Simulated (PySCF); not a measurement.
Gas-phase reaction: 3 ZrOCl2 + 3 Cl2 = 3 ZrCl4 + O3

Energies from PySCF, thermal terms from the rigid-rotor harmonic-oscillator model, ideal gas at 1 bar. † marks an energy on the PBE0/def2-TZVP geometry and frequencies. MP2 freezes the core. All species are closed-shell singlets. Zr: scalar-relativistic def2 core potential, no spin-orbit coupling. ZrOCl2: computed as isolated molecules; such fragments, hydroxides, amides, oligomers or adducts are transient or little studied in the gas. MP2 isn't extrapolated to the basis-set limit; its ΔH°(298 K) is -682.0 kJ in def2-SVP and -593.3 kJ in def2-TZVPP. The harmonic model lacks anharmonicity and excited electronic states, which grow with temperature; levels with a mode under 35 cm⁻¹ are left out. Strong static correlation: O3. Soft modes under 120 cm⁻¹ make the harmonic entropy rough for ZrOCl2, ZrCl4.

ΔH° and ΔS° at 298 K: BLYP/def2-TZVP† -589 kJ, -348 J/K; HF/def2-TZVP† -593 kJ, -348 J/K; M06-2X/def2-TZVP† -603 kJ, -348 J/K; MP2/def2-SVP† -682 kJ, -348 J/K; PBE/def2-TZVP† -628 kJ, -348 J/K; PBE0/def2-QZVP† -605 kJ, -348 J/K.

**Question.** With the heat capacities included, give log10 K (1 bar) at 500, 800, 1000, 1200, 1600 K from BLYP/def2-TZVP†, HF/def2-TZVP†, M06-2X/def2-TZVP†, MP2/def2-SVP†, PBE/def2-TZVP†, PBE0/def2-QZVP†.

**Answer.** 
```csv
T (K),BLYP/def2-TZVP†,HF/def2-TZVP†,M06-2X/def2-TZVP†,MP2/def2-SVP†,PBE/def2-TZVP†,PBE0/def2-QZVP†
500,43.5,43.9,44.9,53.2,47.5,45.1
800,20.6,20.9,21.5,26.7,23.2,21.7
1000,13.1,13.3,13.8,17.9,15.1,13.9
1200,8.1,8.2,8.7,12.1,9.8,8.8
1600,1.9,2.0,2.3,4.9,3.1,2.4
```
